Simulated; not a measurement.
## 7Li NMR of paramagnetic Na2LiMnPCO7

Wanted: contact shifts and dipolar anisotropies of 7Li, 31P and 23Na in paramagnetic Na2LiMnPCO7 at 340 K.

Main program and level: unnamed code; DFT, PBEsol+U, plane-wave PAW, default files (PAW set soft_2), collinear spin, scalar-relativistic.

## 1. The structure

Symmetry: P2_1/m, No. 11, monoclinic system. Conventional cell: a = 5.294 Å, b = 6.883 Å, c = 8.851 Å, α = 90.00°, β = 94.29°, γ = 90.00°. Nearest to Mn lie 6 O at 2.10 to 2.51 Å. Nearest to P lie 4 O at 1.55 to 1.56 Å. Na has 7 O at 2.30 to 2.90 Å nearest. Nearest to O lie 1 P at 1.56 Å and 1 Li at 2.07 Å and 1 Mn at 2.25 Å and 2 Na at 2.62 to 2.90 Å. Nearest to O lie 1 P at 1.56 Å and 1 Mn at 2.10 Å and 2 Na at 2.52 Å. Nearest to O lie 1 P at 1.55 Å and 1 Mn at 2.12 Å and 2 Na at 2.37 Å. Farther neighbours and most contacts between anions are not listed.

The cell is a computed entry of the Materials Project; it need not be the form that is stable at ambient conditions. The atoms were relaxed beforehand at this level of theory at fixed cell, with all moments parallel.

## 2. All moments parallel

The hyperfine field is read from the state with all Mn moments parallel, which stands for the saturated paramagnet. A Hubbard U holds the open shell closer to the ion than the plain functional does, which changes how much spin reaches the ligands.

Contents of input.yaml:

```yaml
crystal:
  lattice:
    - [5.2936113648, 0.0, 0.0]
    - [0.0, 6.8826310002, 0.0]
    - [-0.6614487822, 0.0, 8.8259632674]
  atoms:
    - { symbol: Mn, position: [0.7991745875, 0.5, 0.6372081825], spin: 5.0 }
    - { symbol: Mn, position: [0.200825873, 0.0, 0.3627970139], spin: 5.0 }
    - { symbol: P, position: [0.2792699899, 0.5, 0.4115976351] }
    - { symbol: P, position: [0.7207201466, 0.0, 0.5884031947] }
    - { symbol: Na, position: [0.7063464434, 0.7553152097, 0.2492291083] }
    - { symbol: Na, position: [0.7063464434, 0.2446847903, 0.2492291083] }
    - { symbol: Na, position: [0.2936541701, 0.2553186798, 0.7507731116] }
    - { symbol: Na, position: [0.2936541701, 0.7446813202, 0.7507731116] }
    - { symbol: O, position: [0.1864143879, 0.679142079, 0.3153035733] }
    - { symbol: O, position: [0.1864143879, 0.320857921, 0.3153035733] }
    - { symbol: O, position: [0.8135730283, 0.1791426619, 0.6846985636] }
    - { symbol: O, position: [0.8135730283, 0.8208573381, 0.6846985636] }
    - { symbol: O, position: [0.5743740392, 0.5, 0.4314817599] }
    - { symbol: O, position: [0.4256172318, 0.0, 0.5685149142] }
    - { symbol: O, position: [0.8247838995, 0.0, 0.4293397021] }
    - { symbol: O, position: [0.1752141959, 0.5, 0.5706630127] }
    - { symbol: O, position: [0.4122587162, 0.0, 0.1622768982] }
    - { symbol: O, position: [0.5877534605, 0.5, 0.8377188662] }
    - { symbol: O, position: [-0.0048856354, 0.0, 0.0977424888] }
    - { symbol: O, position: [1.0048957327, 0.5, 0.9022617124] }
    - { symbol: O, position: [0.7341888123, 0.5, 0.083315049] }
    - { symbol: O, position: [0.2658103934, 0.0, 0.9166833314] }
    - { symbol: C, position: [0.2267290094, 0.0, 0.058696859] }
    - { symbol: C, position: [0.7732780729, 0.5, 0.9413022939] }
    - { symbol: Li, position: [0.110290266, 0.5, 0.1302107603] }
    - { symbol: Li, position: [0.889710149, 0.0, 0.8697896119] }
magnetization:
  spin_polarized: true
kpoints:
  mp_grid: { grid: [4, 3, 3] }
scf:
  lower_state_search: "off"
  occupations: { method: fermi_dirac, width: 0.02 }
hamiltonian:
  xc: pbesol
  hubbard: [{ species: Mn, l: d, u_eff: 3.9 }]
output:
  efg:
    contact_densities: true
    quadrupole_moments_barn: { Mn: 0.33, Na: 0.104, O: -0.02558, Li: -0.0401 }
  forces: false
  write_density: true
  write_potential: true
  elf: true
  volumetric_format: npy
```

The run is started by

```
$ dft run input.yaml --threads 4 --pin off --max-ram 16384MiB --backend cpu --events-out ev --progress --plain --runs-dir out
```

Numbers of over 12 decimals in the logs are rounded to 6 here.

What it wrote:

```text
[a pick of lines, long numbers rounded; other set-up, energy and force rows are left out]
Warning: the atoms were moved onto the symmetric positions of the space group found under crystal.symmetry.tolerance 1.0e-5 (fractional; no operation is sought that the atoms, as they stand in a round, miss by more than twice it, and no atom is moved by as much as it), and the run uses the moved positions. Before a round's move an operation carried an atom to 8.69e-5 Å from where it should land, the largest such dist [...]
Functional definition: PBEsol
Crystal: 26 atoms, lattice volume = 321.565 Å³
Basis set: ecut = 420 eV, 6277 PW (Γ)
Symmetry: 4 space group operations
Magnetic group: BNS 11.50 (UNI 57), of the structure as read, at distance tolerance 6.9e-5 Å
k-points: 14 of 36
Functional: x = pbesol(κ = 0.804, μ = 0.123457), c = pbesol(β = 0.046)
SCF iter   1: F=—  HF=-23913.669271 eV  |F-HF|=—  |Δ(HF+E_count)|=         —  Δρ=2.64e-1 (↑8.48e-2 ↓2.64e-1)  dr2=5.04e2  dr2_m=3.04e1  M=2.896 μB ∫|m|=3.629 μB  β_m=0.30  ethr=3.10e-3  ⟨swp⟩=6.6  Hψ=14208  notcnv=0  defer=96
preconditioner: auto → Kerker (q_TF=auto, 2.463 Å⁻¹)  [metal: Δε(μ)=0.003 eV  Ē_g=14.639 eV  σ=0.020 eV  W_gap=0.04  n_scr=78 (ndim 8)  ℏωp=22.9 eV  f_vac=0.024  D(μ)=23.03/eV (n_scr^D=238)]
SCF iter   2: F=—  HF=-23895.218966 eV  |F-HF|=—  |Δ(HF+E_count)|=    1.85e1  Δρ=5.63e-2 (↑5.63e-2 ↓5.02e-2)  dr2=2.88e1  dr2_m=1.58e-1  M=10.000 μB ∫|m|=10.008 μB  β_m=0.30  ethr=3.10e-3  ⟨swp⟩=5.5  Hψ=9358  notcnv=2  defer=610
preconditioner: auto → Resta (q_TF=auto, 2.463 Å⁻¹)  ε∞=3.2  [insulator: Δε(μ)=2.710 eV  Ē_g=15.494 eV  σ=0.020 eV  W_gap=1.00  n_scr=78 (ndim 8)  ℏωp=22.9 eV  f_vac=0.018  D(μ)=0.00/eV (n_scr^D=0)  ε∞_Penn≈3.2]
SCF iter   3: F=—  HF=-23888.611654 eV  |F-HF|=—  |Δ(HF+E_count)|=    6.61e0  Δρ=2.99e-2 (↑2.86e-2 ↓2.99e-2)  dr2=9.45e0  dr2_m=6.66e-2  M=10.000 μB ∫|m|=10.009 μB  β_m=0.30  ethr=3.10e-3  ⟨swp⟩=4.1  Hψ=6792  notcnv=0  defer=619
SCF iter   4: F=—  HF=-23886.953872 eV  |F-HF|=—  |Δ(HF+E_count)|=    1.66e0  Δρ=1.91e-2 (↑1.66e-2 ↓1.91e-2)  dr2=3.68e0  dr2_m=7.84e-2  M=10.000 μB ∫|m|=10.009 μB  β_m=0.49  ethr=3.10e-3  ⟨swp⟩=3.3  Hψ=5692  notcnv=0  defer=603
SCF iter   5: F=—  HF=-23886.434098 eV  |F-HF|=—  |Δ(HF+E_count)|=   5.20e-1  Δρ=6.65e-3 (↑5.66e-3 ↓6.65e-3)  dr2=5.57e-1  dr2_m=1.45e-2  M=10.000 μB ∫|m|=10.013 μB  β_m=0.62  ethr=2.11e-3  ⟨swp⟩=3.5  Hψ=5955  notcnv=0  defer=603
SCF iter   6: F=—  HF=-23886.397275 eV  |F-HF|=—  |Δ(HF+E_count)|=   3.68e-2  Δρ=1.81e-3 (↑1.81e-3 ↓1.59e-3)  dr2=4.79e-2  dr2_m=3.25e-4  M=10.000 μB ∫|m|=10.018 μB  β_m=0.71  ethr=3.20e-4  ⟨swp⟩=3.6  Hψ=5517  notcnv=0  defer=605
SCF iter   7: F=—  HF=-23886.406940 eV  |F-HF|=—  |Δ(HF+E_count)|=   9.67e-3  Δρ=1.09e-3 (↑1.09e-3 ↓1.01e-3)  dr2=1.29e-2  dr2_m=4.63e-5  M=10.000 μB ∫|m|=10.018 μB  β_m=0.68  ethr=2.75e-5  ⟨swp⟩=4.1  Hψ=5729  notcnv=0  defer=605
SCF iter   8: F=—  HF=-23886.410025 eV  |F-HF|=—  |Δ(HF+E_count)|=   3.08e-3  Δρ=3.73e-4 (↑3.62e-4 ↓3.73e-4)  dr2=2.07e-3  dr2_m=1.65e-5  M=10.000 μB ∫|m|=10.018 μB  β_m=0.81  ethr=7.40e-6  ⟨swp⟩=2.9  Hψ=5163  notcnv=0  defer=605
SCF iter   9: F=—  HF=-23886.412321 eV  |F-HF|=—  |Δ(HF+E_count)|=   2.30e-3  Δρ=2.45e-4 (↑2.45e-4 ↓2.43e-4)  dr2=6.36e-4  dr2_m=3.96e-6  M=10.000 μB ∫|m|=10.017 μB  β_m=0.74  ethr=1.19e-6  ⟨swp⟩=2.8  Hψ=5463  notcnv=0  defer=605
SCF iter  10: F=—  HF=-23886.412460 eV  |F-HF|=—  |Δ(HF+E_count)|=   1.39e-4  Δρ=5.92e-5 (↑5.92e-5 ↓5.28e-5)  dr2=4.30e-5  dr2_m=2.58e-7  M=10.000 μB ∫|m|=10.017 μB  β_m=0.73  ethr=3.66e-7  ⟨swp⟩=2.9  Hψ=5240  notcnv=0  defer=605
SCF iter  11: F=—  HF=-23886.412453 eV  |F-HF|=—  |Δ(HF+E_count)|=   6.85e-6  Δρ=2.65e-5 (↑2.65e-5 ↓1.94e-5)  dr2=7.92e-6  dr2_m=1.54e-7  M=10.000 μB ∫|m|=10.017 μB  β_m=0.86  ethr=2.47e-8  ⟨swp⟩=2.8  Hψ=5607  notcnv=0  defer=605
SCF iter  12: F=—  HF=-23886.412467 eV  |F-HF|=—  |Δ(HF+E_count)|=   1.33e-5  Δρ=1.95e-5 (↑1.95e-5 ↓1.64e-5)  dr2=3.31e-6  dr2_m=5.46e-8  M=10.000 μB ∫|m|=10.017 μB  β_m=0.78  ethr=4.55e-9  ⟨swp⟩=2.8  Hψ=5138  notcnv=0  defer=605
SCF iter  13: F=—  HF=-23886.412468 eV  |F-HF|=—  |Δ(HF+E_count)|=   1.09e-6  Δρ=5.49e-6 (↑5.20e-6 ↓5.49e-6)  dr2=3.17e-7  dr2_m=1.58e-9  M=10.000 μB ∫|m|=10.017 μB  β_m=0.72  ethr=1.90e-9  ⟨swp⟩=2.7  Hψ=4984  notcnv=0  defer=605
SCF iter  14: F=-23886.412468 eV  HF=-23886.412468 eV  |F-HF|=2.14e-8  |Δ(HF+E_count)|=   1.24e-7  Δρ=1.76e-6 (↑1.76e-6 ↓1.46e-6)  dr2=2.95e-8  dr2_m=9.70e-10  M=10.000 μB ∫|m|=10.017 μB  ethr=5.75e-11  ⟨swp⟩=16.7  Hψ=17652  notcnv=0
SCF 1 converged in 14 iterations: F = -23886.412468 eV  dr2 = 2.95e-8
SCF converged after 14 iterations
Magnetization: 10.0000 μB (92.0000 up, 82.0000 down)
Absolute magnetization: 10.0180 μB (∫|ρ↑−ρ↓|, with the PAW one-centre terms)
[...]
atom   8  Na V_zz =    -0.875764   η = 0.7386   by run symmetry: allowed   C_q = -2.2023 MHz
            electrostatic potential = -977.129053 V   contact ρ = 5875.794454 e/Å³   contact ρ_s (e/Å³): all electrons -0.001368, valence -0.001144
  atom   9  O  V_zz =    +8.178975   η = 0.2673   by run symmetry: allowed   C_q = -5.0589 MHz
            electrostatic potential = -618.967714 V   contact ρ = 2142.752227 e/Å³   contact ρ_s (e/Å³): all electrons +0.415164, valence +0.438266
  atom  10  O  V_zz =    +8.178975   η = 0.2673   by run symmetry: allowed   C_q = -5.0589 MHz
            electrostatic potential = -618.967714 V   contact ρ = 2142.752227 e/Å³   contact ρ_s (e/Å³): all electrons +0.415164, valence +0.438266
  atom  11  O  V_zz =    +8.178975   η = 0.2673   by run symmetry: allowed   C_q = -5.0589 MHz
            electrostatic potential = -618.967714 V   contact ρ = 2142.752227 e/Å³   contact ρ_s (e/Å³): all electrons +0.415164, valence +0.438266
  atom  12  O  V_zz =    +8.178975   η = 0.2673   by run symmetry: allowed   C_q = -5.0589 MHz
            electrostatic potential = -618.967714 V   contact ρ = 2142.752227 e/Å³   contact ρ_s (e/Å³): all electrons +0.415164, valence +0.438266
  atom  13  O  V_zz =    +8.579326   η = 0.2279   by run symmetry: allowed   C_q = -5.3065 MHz
            electrostatic potential = -618.870509 V   contact ρ = 2142.500666 e/Å³   contact ρ_s (e/Å³): all electrons +0.298661, valence +0.328954
  atom  14  O  V_zz =    +8.579326   η = 0.2279   by run symmetry: allowed   C_q = -5.3065 MHz
            electrostatic potential = -618.870509 V   contact ρ = 2142.500666 e/Å³   contact ρ_s (e/Å³): all electrons +0.298661, valence +0.328954
  atom  15  O  V_zz =    +8.738657   η = 0.1652   by run symmetry: allowed   C_q = -5.4050 MHz
            electrostatic potential = -618.814008 V   contact ρ = 2142.251989 e/Å³   contact ρ_s (e/Å³): all electrons +0.318788, valence +0.342918
  atom  16  O  V_zz =    +8.738657   η = 0.1652   by run symmetry: allowed   C_q = -5.4050 MHz
            electrostatic potential = -618.814008 V   contact ρ = 2142.251989 e/Å³   contact ρ_s (e/Å³): all electrons +0.318788, valence +0.342918
  atom  17  O  V_zz =   +11.328717   η = 0.6791   by run symmetry: allowed   C_q = -7.0071 MHz
            electrostatic potential = -618.687393 V   contact ρ = 2142.650611 e/Å³   contact ρ_s (e/Å³): all electrons +0.268531, valence +0.292311
  atom  18  O  V_zz =   +11.328717   η = 0.6791   by run symmetry: allowed   C_q = -7.0071 MHz
            electrostatic potential = -618.687393 V   contact ρ = 2142.650611 e/Å³   contact ρ_s (e/Å³): all electrons +0.268531, valence +0.292311
  atom  19  O  V_zz =   +10.800327   η = 0.7576   by run symmetry: allowed   C_q = -6.6802 MHz
            electrostatic potential = -618.805226 V   contact ρ = 2143.206733 e/Å³   contact ρ_s (e/Å³): all electrons +0.196094, valence +0.217957
  atom  20  O  V_zz =   +10.800327   η = 0.7576   by run symmetry: allowed   C_q = -6.6802 MHz
            electrostatic potential = -618.805226 V   contact ρ = 2143.206733 e/Å³   contact ρ_s (e/Å³): all electrons +0.196094, valence +0.217957
  atom  21  O  V_zz =   +11.485276   η = 0.9024   by run symmetry: allowed   C_q = -7.1039 MHz
            electrostatic potential = -618.831348 V   contact ρ = 2142.365273 e/Å³   contact ρ_s (e/Å³): all electrons +0.006110, valence +0.011492
  atom  22  O  V_zz =   +11.485276   η = 0.9024   by run symmetry: allowed   C_q = -7.1039 MHz
            electrostatic potential = -618.831348 V   contact ρ = 2142.365273 e/Å³   contact ρ_s (e/Å³): all electrons +0.006110, valence +0.011492
  atom  23  C  V_zz =    +2.538356   η = 0.0689   by run symmetry: allowed
            electrostatic potential = -407.858623 V   contact ρ = 860.086409 e/Å³   contact ρ_s (e/Å³): all electrons +0.028627, valence +0.031541
  atom  24  C  V_zz =    +2.538356   η = 0.0689   by run symmetry: allowed
            electrostatic potential = -407.858623 V   contact ρ = 860.086409 e/Å³   contact ρ_s (e/Å³): all electrons +0.028627, valence +0.031541
  atom  25  Li V_zz =    -0.166102   η = 0.1776   by run symmetry: allowed   C_q = +0.1611 MHz
            electrostatic potential = -166.595251 V   contact ρ = 92.946254 e/Å³   contact ρ_s (e/Å³): all electrons +0.005098, valence +0.005097
  atom  26  Li V_zz =    -0.166102   η = 0.1776   by run symmetry: allowed   C_q = +0.1611 MHz
            electrostatic potential = -166.595251 V   contact ρ = 92.946254 e/Å³   contact ρ_s (e/Å³): all electrons +0.005098, valence +0.005097
--- Band table (eV; the first three rows and the last of 28) ---
  k-point 0 ↑: bands = ["-75.6275", "-75.6275", "-45.3246", "-45.3245", "-45.3221", "-45.3220", "-44.5411", "-44.5411", "-44.5033", "-44.5033", "-44.4853", "-44.4852", "-39.2733", "-39.2732", "-17.8891", "-17.8710", "-17.4827", "-17.4534", "-17.4485", "-17.4405", "-17.4312", "-17.4309", "-17.4107", "-17.4091", "-17.4036", "-17.3824", "-17.3822", "-17.3707", "-16.5423", "-16.4517", "-14.7891", "-14.7472", "-14.4567",  [...]
  k-point 1 ↑: bands = ["-75.6275", "-75.6275", "-45.3246", "-45.3245", "-45.3221", "-45.3220", "-44.5411", "-44.5411", "-44.5033", "-44.5033", "-44.4853", "-44.4852", "-39.2733", "-39.2732", "-17.8885", "-17.8717", "-17.4948", "-17.4580", "-17.4494", "-17.4474", "-17.4312", "-17.4309", "-17.4103", "-17.4095", "-17.3829", "-17.3823", "-17.3822", "-17.3613", "-16.5498", "-16.4536", "-14.7756", "-14.7491", "-14.4545",  [...]
  k-point 2 ↑: bands = ["-75.6275", "-75.6275", "-45.3240", "-45.3239", "-45.3226", "-45.3226", "-44.5411", "-44.5411", "-44.5033", "-44.5033", "-44.4853", "-44.4852", "-39.2733", "-39.2732", "-17.8818", "-17.8727", "-17.4644", "-17.4534", "-17.4436", "-17.4396", "-17.4363", "-17.4355", "-17.4323", "-17.4230", "-17.4128", "-17.4042", "-17.3532", "-17.3509", "-16.5149", "-16.4690", "-14.7777", "-14.7565", "-14.4554",  [...]
  k-point 13 ↓: bands = ["-70.6221", "-70.6221", "-45.3236", "-45.3236", "-45.3222", "-45.3222", "-39.6315", "-39.6315", "-39.5757", "-39.5756", "-39.5671", "-39.5670", "-39.2715", "-39.2714", "-17.8568", "-17.8314", "-17.4670", "-17.4625", "-17.4495", "-17.4481", "-17.4317", "-17.4304", "-17.4259", "-17.4230", "-17.4068", "-17.4042", "-17.3569", "-17.3508", "-16.4207", "-16.4063", "-14.7449", "-14.7267", "-14.4639", [...]
Occupation matrices written to <dir>
[key lines of the parts left out:]
Free energy (F): -23886.412468 eV
Fermi energy:    5.994388 eV
```

Elapsed: 28 s, on 4 threads of Intel Xeon Platinum 8488C (Sapphire Rapids), shared host; peak memory 1.8 GiB; 1.7 min of CPU time.

The cell holds 10.00 μB on 2 Mn, so S = 2.50. The contact field is B = (2μ₀/3) μB ρ_s, 7.769 T for 1 e/Å³, and A_iso = γB/(2πS) sums over all ions. The valence part leaves out the polarisation of the shells that the files keep in the core (H has none; for Li and Na most or all inner electrons count as valence):

```tsv
site	atom	atoms in cell	links to Mn	field (T)	valence part (T)	A_iso (MHz)
Li	25	2	3 Mn through links of 137° (2) and 170° (1)	0.0396	0.0396	0.262
P	3	2	4 Mn through links of 127 to 132° (4)	2.71	2.66	18.7
Na	5	4	3 Mn through links of 76 to 82° (3), 91 to 96° (2) and 113° (1)	-0.0106	-0.00889	-0.0479
C	23	2	1 Mn through links of 84° (1) and 100° (1)	0.222	0.245	0.953
O(1)	9	4	bonded to 1 Mn at 2.25 Å	3.23	3.41	-7.45
O(2)	13	2	bonded to 1 Mn at 2.10 Å	2.32	2.56	-5.36
O(3)	15	2	bonded to 1 Mn at 2.12 Å	2.48	2.66	-5.72
O(4)	17	2	bonded to 1 Mn at 2.17 Å	2.09	2.27	-4.82
O(5)	19	2	bonded to 1 Mn at 2.51 Å	1.52	1.69	-3.52
O(6)	21	2	no Mn within 3.2 Å	0.0475	0.0893	-0.110
```

Spin density in the ac plane at fractional y = 0.000, with atoms of Mn and P and O and C and Li within 0.2 Å of it.

Values in e/Å³, 24 rows by 15 columns, each cell a mean:
```
0.0 0.0 0.0 0.0 0.0 0.0 0.0 0.0 0.0 0.0 0.0 0.0 0.0 0.0 0.0
0.0 0.0 0.0 0.0 0.0 0.0 0.0 0.0 0.0 0.0 0.0 0.0 0.0 0.0 0.0
0.0 0.0 0.0 0.0 0.0 0.0 0.0 0.0 0.0 0.0 0.0 0.0 0.0 0.0 0.0
0.0 0.0 0.0 0.0 0.0 0.0 0.0 0.0 0.0 0.0 0.0 0.0 0.0 0.0 0.0
0.0 0.0 0.0 0.0 0.0 0.0 0.0 0.0 0.0 0.0 0.0 0.0 0.0 0.0 0.0
0.0 0.0 0.0 0.0 0.0 0.0 0.0 0.0 0.0 0.0 0.0 0.0 0.0 0.0 0.0
0.0 0.0 0.0 0.0 0.0 0.0 0.0 0.0 0.0 0.0 0.0 0.0 0.0 0.0 0.0
0.0 0.0 0.0 0.0 0.0 0.0 0.0 0.0 0.0 0.0 0.0 0.0 0.0 0.0 0.0
0.0 0.0 0.0 0.0 0.0 0.0 0.0 0.0 0.0 0.0 0.0 0.0 0.0 0.0 0.0
0.0 0.0 0.0 0.0 0.0 0.0 0.0 0.0 0.0 0.0 0.0 0.0 0.0 0.0 0.0
0.0 0.0 0.0 0.0 0.0 0.0 0.0 0.0 0.0 0.0 0.0 0.0 0.0 0.0 0.0
0.0 0.0 0.0 0.0 0.0 0.0 0.0 0.0 0.0 0.0 0.0 0.0 0.0 0.0 0.0
0.0 0.1 0.2 0.3 0.2 0.0 0.0 0.0 0.0 0.0 0.0 0.0 0.0 0.0 0.0
0.1 0.3 1.2 1.8 0.9 0.2 0.1 0.0 0.0 0.0 0.0 0.0 0.0 0.0 0.0
0.1 1.0 4.3 6.5 2.9 0.5 0.1 0.0 0.0 0.0 0.0 0.0 0.0 0.0 0.0
0.2 1.2 4.9 6.9 2.8 0.4 0.1 0.0 0.0 0.0 0.0 0.0 0.0 0.0 0.0
0.1 0.5 1.4 1.7 0.7 0.2 0.0 0.0 0.0 0.0 0.0 0.0 0.0 0.0 0.0
0.0 0.1 0.2 0.3 0.1 0.0 0.0 0.0 0.0 0.0 0.0 0.0 0.0 0.0 0.0
0.0 0.0 0.0 0.0 0.0 0.0 0.0 0.0 0.0 0.0 0.0 0.0 0.0 0.0 0.0
0.0 0.0 0.0 0.0 0.0 0.0 0.0 0.0 0.0 0.0 0.0 0.0 0.0 0.0 0.0
0.0 0.0 0.0 0.0 0.0 0.0 0.0 0.0 0.0 0.0 0.0 0.0 0.0 0.0 0.0
0.0 0.0 0.0 0.0 0.0 0.0 0.0 0.0 0.0 0.0 0.0 0.0 0.0 0.0 0.0
0.0 0.0 0.0 0.0 0.0 0.0 0.0 0.0 0.0 0.0 0.0 0.0 0.0 0.0 0.0
0.0 0.0 0.0 0.0 0.0 0.0 0.0 0.0 0.0 0.0 0.0 0.0 0.0 0.0 0.0
```
Columns run along a (5.3 Å), rows up along c (8.9 Å). Atoms in or near the plane, at fractional coordinates: Mn at (0.20, 0.36), P at (0.72, 0.59), O at (0.43, 0.57), O at (0.82, 0.43), O at (0.41, 0.16), O at (0.00, 0.10), O at (0.27, 0.92), C at (0.23, 0.06), Li at (0.89, 0.87).

(Part 1 of 2 ends here.)

[Logs are printed without paths, hosts, clocks, repeated set-up lines and the standing remarks that a program may print on its own settings, such as how far it seeks lower states.]

[Hosts, paths, dates, database ids (printed as entryN), source tags and the programs' standing remarks are cut or masked in the printed files.]
